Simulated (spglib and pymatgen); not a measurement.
```yaml
crystal:
  lattice:
    - [-2.09310, 2.09310, 4.96605]
    - [2.09310, -2.09310, 4.96605]
    - [2.09310, 2.09310, -4.96605]
  atoms:
    - { symbol: Y, position: [0.00000, 0.00000, 0.00000] }
    - { symbol: Si, position: [0.61738, 0.61738, 0.00000] }
    - { symbol: Si, position: [0.38262, 0.38262, 0.00000] }
    - { symbol: Pt, position: [0.75000, 0.25000, 0.50000] }
    - { symbol: Pt, position: [0.25000, 0.75000, 0.50000] }
```

### Question
Compute the reciprocal basis b1, b2, b3 (a_i·b_j = 2π δ_ij).

### Answer
rows in 1/Å:
```
0.0000  1.5009  0.6326
1.5009  0.0000  0.6326
1.5009  1.5009  0.0000
```

Zone volume 2.850 Å⁻³.

### Question
Reduce the Γ-centred 16×16×16 Monkhorst–Pack mesh by symmetry and time reversal: how many points are left?

### Answer
349 of 4096.

Structure: Materials Project mp-3999, relaxed with DFT. By spglib and pymatgen, symprec 0.01 Å.
